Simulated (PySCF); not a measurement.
Gas-phase reaction: MoO2Cl2 + 3 O = MoO3 + 2 ClO

Energies from PySCF, thermal terms from the rigid-rotor harmonic-oscillator model, ideal gas at 1 bar. S°(298 K) at PBE0/def2-TZVP differs from the NASA 1993 table for MoO3 (+7 J/mol/K); whether the harmonic model or the table's entry is off was not settled. † marks an energy on the PBE0/def2-TZVP geometry and frequencies; other levels use their own. Open shells (unrestricted): O (multiplicity 3, electronic degeneracy 9), ClO (multiplicity 2, electronic degeneracy 4); the rest are closed-shell singlets. Spin-orbit splitting is ignored; it lowers the true energy and changes the entropy of O, ClO. B3LYP is the form with VWN-RPA correlation. Mo: scalar-relativistic def2 core potential, no spin-orbit coupling. The harmonic model lacks anharmonicity and excited electronic states, which grow with temperature; levels with a mode under 35 cm⁻¹ are left out. Strong static correlation: MoO3. Soft modes under 120 cm⁻¹ make the harmonic entropy rough for MoO2Cl2.

ΔH° and ΔS° at 298 K: B3LYP/def2-TZVP† -281 kJ, -86 J/K; BLYP/def2-TZVP† -386 kJ, -86 J/K; PBE/def2-SVP -371 kJ, -87 J/K; PBE/def2-TZVP† -415 kJ, -86 J/K.

With the heat capacities included, give log10 K (1 bar) at 500, 1000, 1600, 1800, 2000 K from B3LYP/def2-TZVP†, BLYP/def2-TZVP†, PBE/def2-SVP, PBE/def2-TZVP†.


```json
[
 {"T (K)": "500", "B3LYP/def2-TZVP†": "24.7", "BLYP/def2-TZVP†": "35.7", "PBE/def2-SVP": "34.0", "PBE/def2-TZVP†": "38.7"},
 {"T (K)": "1000", "B3LYP/def2-TZVP†": "9.6", "BLYP/def2-TZVP†": "15.1", "PBE/def2-SVP": "14.2", "PBE/def2-TZVP†": "16.6"},
 {"T (K)": "1600", "B3LYP/def2-TZVP†": "3.8", "BLYP/def2-TZVP†": "7.2", "PBE/def2-SVP": "6.6", "PBE/def2-TZVP†": "8.1"},
 {"T (K)": "1800", "B3LYP/def2-TZVP†": "2.7", "BLYP/def2-TZVP†": "5.7", "PBE/def2-SVP": "5.2", "PBE/def2-TZVP†": "6.5"},
 {"T (K)": "2000", "B3LYP/def2-TZVP†": "1.8", "BLYP/def2-TZVP†": "4.5", "PBE/def2-SVP": "4.1", "PBE/def2-TZVP†": "5.3"}
]
```
